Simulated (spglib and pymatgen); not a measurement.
Dy₃(AgSn)₄ in Immm

```cif
data_Ag8Dy6Sn8
_chemical_formula_sum 'Dy6 Ag8 Sn8'
_space_group_name_H-M_alt 'Immm'
_space_group_IT_number 71
_space_group_name_Hall '-I 2 2'
_cell_length_a 4.57990
_cell_length_b 7.40598
_cell_length_c 15.34558
_cell_angle_alpha 90.000
_cell_angle_beta 90.000
_cell_angle_gamma 90.000
loop_
_space_group_symop_operation_xyz
  'x, y, z'
  '-x, -y, -z'
  '-x, -y, z'
  'x, y, -z'
  'x, -y, -z'
  '-x, y, z'
  '-x, y, -z'
  'x, -y, z'
  'x+1/2, y+1/2, z+1/2'
  '-x+1/2, -y+1/2, -z+1/2'
  '-x+1/2, -y+1/2, z+1/2'
  'x+1/2, y+1/2, -z+1/2'
  'x+1/2, -y+1/2, -z+1/2'
  '-x+1/2, y+1/2, z+1/2'
  '-x+1/2, y+1/2, -z+1/2'
  'x+1/2, -y+1/2, z+1/2'
loop_
_atom_site_label
_atom_site_type_symbol
_atom_site_symmetry_multiplicity
_atom_site_Wyckoff_symbol
_atom_site_fract_x
_atom_site_fract_y
_atom_site_fract_z
_atom_site_occupancy
Dy1 Dy 2 a 0.00000 0.00000 0.00000 1
Dy2 Dy 4 j 0.00000 0.50000 0.12747 1
Ag1 Ag 8 l 0.00000 0.30234 0.32866 1
Sn1 Sn 4 i 0.00000 0.00000 0.21577 1
Sn2 Sn 4 h 0.00000 0.19627 0.50000 1
```

### Question
What layers does a cut along (010) meet, and what is the surface unit cell?

### Answer
Surface mesh 4.580 Å × 15.346 Å, angle 90.0°, area 70.28 Å². The stacking repeats (up to a lateral shift) every 3.703 Å. Layers (atoms within 0.1 Å grouped), per mesh:

| layer | height (Å) | atoms | gap to next (Å) |
|---|---|---|---|
| 1 | 0.00 | Dy3 Sn2 | 1.46 |
| 2 | 1.46 | Sn Ag2 | 0.78 |
| 3 | 2.24 | Ag2 Sn | 1.46 |

The structure is the DFT-relaxed one (GGA, GGA+U or r2SCAN) of Materials Project entry mp-22808. By spglib and pymatgen, symprec 0.01 Å.
